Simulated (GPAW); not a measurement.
GPAW 25.7.0, DFT, PBE, plane waves, PAW datasets of gpaw-data 1.0.1: PbI2, atoms displaced (from the phase in space group 164, mp-22893), 3 atoms. Basis and mesh were picked for this test and aren't claimed converged.

```
Item                                                                   Result
-------------------------------------------  --------------------------------
cell                                         4.61, 4.61, 7.26 Å; 90, 90, 120°
distance to the nearest atom                                   3.22 to 3.24 Å
task                                                                      scf
mode.name                                                                  pw
mode.ecut                                                              350 eV
xc                                                                        PBE
k mesh                                                                  6×6×4
kpts.gamma                                                               true
occupations.name                                                  fermi-dirac
occupations.width                                                     0.02 eV
convergence.density (electrons an electron)                             1e-05
maxiter                                                                   150
parallel.kpt                                                                2
parallel.band                                                               1
parallel.domain                                                             1
parallel.sl_auto                                                        false
parallel.augment_grids                                                   true
eigensolver.name                                                dav (default)
eigensolver.niter                                                 2 (default)
mixer.backend                                                 pulay (default)
mixer.method                                               separate (default)
mixer.beta                                                     0.05 (default)
mixer.nmaxold                                                     5 (default)
mixer.weight                                                     50 (default)
convergence.eigenstates (eV² an electron)                     4e-08 (default)
convergence.energy (eV an electron)                          0.0005 (default)
k-points after symmetry (base settings)                                    76
bands (base settings)                                                      17
electrons (base settings)                                                  28
plane waves (base settings)                                              2012
coarse grid (base settings)                                          20*20*32
symmetry operations (base settings)                                         1
```

One run each. The counts of a restarted run leave out the earlier run.

All on 2 ranks. The settings tried:
- start = all, basis = not set
- start = atoms (default), basis = sz(dzp)
- start = atoms (default), basis = not set
- start = atoms (default), basis = dzp
- start = density, basis = not set

### Question
Name the extremes by SCF iterations: fewest, most, and any that don't converge.

### Answer
Fewest SCF iterations: start = all, basis = not set (19). Most among those that reach the base run's result: start = atoms (default), basis = sz(dzp) (41). All converged.

```tsv
setting	SCF iterations	end
start = all, basis = not set	19	converged
start = atoms (default), basis = not set	25	converged
start = density, basis = not set	25	converged
start = atoms (default), basis = dzp	31	converged
start = atoms (default), basis = sz(dzp)	41	converged
```
